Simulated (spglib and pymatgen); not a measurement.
**Sc$_{2}$In in P6₃/mmc**

Space group P6₃/mmc (No. 194); a = 5.043 Å, b = 5.043 Å, c = 6.302 Å, α = 90.00°, β = 90.00°, γ = 120.00°

| atom | site | symmetry | x | y | z |
|---|---|---|---|---|---|
| Sc | 2a | -3m. | 0.0000 | 0.0000 | 0.0000 |
| Sc | 2d | -6m2 | 0.6667 | 0.3333 | 0.2500 |
| In | 2c | -6m2 | 0.3333 | 0.6667 | 0.2500 |

Problem. Generate every atomic position in the conventional cell.

Solution. 6 atoms, in fractional coordinates:

```tsv
atom	x	y	z
Sc	0.0000	0.0000	0.0000
Sc	0.0000	0.0000	0.5000
Sc	0.3333	0.6667	0.7500
Sc	0.6667	0.3333	0.2500
In	0.3333	0.6667	0.2500
In	0.6667	0.3333	0.7500
```

Structure: Materials Project mp-31348, relaxed with DFT. By spglib and pymatgen, symprec 0.01 Å.
